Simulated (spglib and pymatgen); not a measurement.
Space group I4/mmm (No. 139); a = b = 3.901 Å, c = 12.681 Å, α = β = γ = 90.00°

```tsv
atom	site	symmetry	x	y	z
Sr	4e	4mm	0.0000	0.0000	0.3544
Ru	2a	4/mmm	0.0000	0.0000	0.0000
O	4e	4mm	0.0000	0.0000	0.1616
O	4c	mmm.	0.0000	0.5000	0.0000
```

Q: Compute the powder pattern for Ag Kα radiation (λ = 0.560885 Å).

A: Simulated powder pattern, Ag Kα, λ = 0.560885 Å (kinematic, ideal powder, no thermal factors, no anomalous dispersion; the 30 strongest lines at most, above 1 %, up to 2θ = 30°):

```csv
2θ (°),d (Å),I/Imax (%),hkl
5.07,6.340,19,(002)
11.23,2.867,100,(103)
11.67,2.758,66,(110)
15.16,2.126,16,(105)
15.25,2.113,17,(006)
15.49,2.081,8.0,(114)
16.53,1.951,38,(200)
17.30,1.864,3.1,(202)
19.25,1.678,22,(116)
19.66,1.643,1.2,(107)
20.03,1.613,43,(213)
20.38,1.585,4.1,(008)
22.50,1.437,9.8,(215)
22.57,1.433,20,(206)
23.46,1.379,13,(220)
23.55,1.374,5.9,(118)
24.02,1.348,1.1,(222)
24.44,1.325,4.3,(109)
25.79,1.257,1.2,(217)
26.08,1.243,9.9,(303)
26.28,1.234,13,(310)
26.36,1.230,7.1,(208)
28.05,1.157,2.4,(305)
28.10,1.155,9.8,(226)
28.18,1.152,1.6,(1 1 10)
28.24,1.150,2.1,(314)
29.39,1.106,7.1,(1 0 11)
29.65,1.096,4.8,(219)
```

Structure: Materials Project mp-4596, relaxed with DFT. By spglib and pymatgen, symprec 0.01 Å.
